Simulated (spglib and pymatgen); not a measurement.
# LaGa$_{3}$Pd structure problem

A powder of LaGa$_{3}$Pd is tetragonal.

Simulated powder pattern, Mo Kα, λ = 0.71073 Å (kinematic, ideal powder, no thermal factors, no anomalous dispersion; the 18 strongest lines at most, above 1 %, up to 2θ = 45°):

```tsv
2θ (°)	I/Imax (%)
14.93	52
15.36	7.0
15.47	100
19.02	57
20.45	16
21.49	25
24.27	27
24.54	7.5
26.84	15
27.03	21
28.85	21
31.01	13
31.29	26
36.64	22
38.46	9.6
39.94	7.2
41.60	14
43.37	8.3
```

Problem. What lattice and cell parameters give these lines?

Solution. Centring I, a = b = 4.3012 Å, c = 10.6342 Å, α = β = γ = 90.00°. Lines: 14.93° (103), 15.36° (004), 15.47° (112), 19.02° (200), 20.45° (114), 21.49° (105), 24.27° (213), 24.54° (204), 26.84° (116), 27.03° (220), 28.85° (215), 31.01° (303)+(008), 31.29° (312), 36.64° (208)+(323), 38.46° (316), 39.94° (325), 41.60° (228)+(413), 43.37° (420). The structure behind the pattern has space group I-4m2 (No. 119); the lines alone need not fix it.

Structure: Materials Project mp-1222842, relaxed with DFT. (spglib and pymatgen; tolerance 0.01 Å.)
